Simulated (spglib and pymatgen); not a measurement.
YTl3: one structure

Space group Pm-3m (No. 221); a = b = c = 4.731 Å, α = β = γ = 90.00°

| atom | site | symmetry | x | y | z |
|---|---|---|---|---|---|
| Y | 1a | m-3m | 0.0000 | 0.0000 | 0.0000 |
| Tl | 3c | 4/mm.m | 0.0000 | 0.5000 | 0.5000 |

Q: List the strongest reflections for Ag Kα radiation (λ = 0.560885 Å).

A: Simulated powder pattern, Ag Kα, λ = 0.560885 Å (kinematic, ideal powder, no thermal factors, no anomalous dispersion; the 30 strongest lines at most, above 1 %, up to 2θ = 30°):

| 2θ (°) | d (Å) | I/Imax (%) | hkl |
|---|---|---|---|
| 6.80 | 4.731 | 6.6 | (100) |
| 9.62 | 3.345 | 6.2 | (110) |
| 11.79 | 2.731 | 100 | (111) |
| 13.62 | 2.365 | 52 | (200) |
| 15.23 | 2.116 | 4.1 | (210) |
| 16.70 | 1.931 | 3.3 | (211) |
| 19.30 | 1.673 | 41 | (220) |
| 20.49 | 1.577 | 2.4 | (221)+(300) |
| 21.61 | 1.496 | 1.6 | (310) |
| 22.68 | 1.426 | 52 | (311) |
| 23.70 | 1.366 | 15 | (222) |
| 24.68 | 1.312 | 1.1 | (320) |
| 25.63 | 1.264 | 2.0 | (321) |
| 27.43 | 1.183 | 7.3 | (400) |
| 28.29 | 1.147 | 1.5 | (410)+(322) |
| 29.13 | 1.115 | 1.0 | (411)+(330) |
| 29.95 | 1.085 | 22 | (331) |

Coordinates from mp-2393 of the Materials Project (computed, not measured). Worked out with spglib and pymatgen to 0.01 Å.
